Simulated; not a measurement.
C2H2 (SMILES [C]=C): geometry of the low-spin state from B3LYP-D3(BJ)/def2-TZVP.
(charge 0, multiplicity 1):
```xyz
4

C      0.8163    -0.0092    -0.0001
C     -0.4744     0.0053     0.0000
H     -1.0152     0.9487    -0.0006
H     -1.0362    -0.9257     0.0008
```
The high-spin state stands at its own minimum; R- takes a restricted low-spin state.

Programs: an electronic-structure code (Gaussian orbitals). Each number belongs to the level named beside it.

The gap E(multiplicity 1) − E(multiplicity 3) (kcal/mol) and the share of exact exchange:

```
functional           exact exchange (%)   value
-------------------  ------------------  ------
R-PBE/def2-TZVPP                      0  -43.50
R-PBE0/def2-TZVPP                    25  -41.57
R-B3LYP/def2-TZVPP                   20  -47.46
R-BHLYP/def2-TZVPP                   50  -45.91
R-r2SCAN/def2-TZVPP                   0  -36.86
```

Task: Take the value as linear in the share of exact exchange along PBE and PBE0. Give the slope, say whether the sign turns, and set the other functionals against that line.

Result: 
Slope: (-41.57 − (-43.50))/2.5 = 0.77 kcal/mol for each 10 %. The line keeps its sign from 0 to 100 %. At 50 % it gives -39.6 kcal/mol. From B3LYP to BHLYP the slope is (-45.91 − (-47.46))/3 = 0.52 for each 10 %. BHLYP, at 50 %, lies -6.3 from the PBE line. B3LYP, at 20 %, lies -5.5 from the PBE line. r2SCAN, with none, stands 6.6 from PBE.

The program is an electronic-structure code.
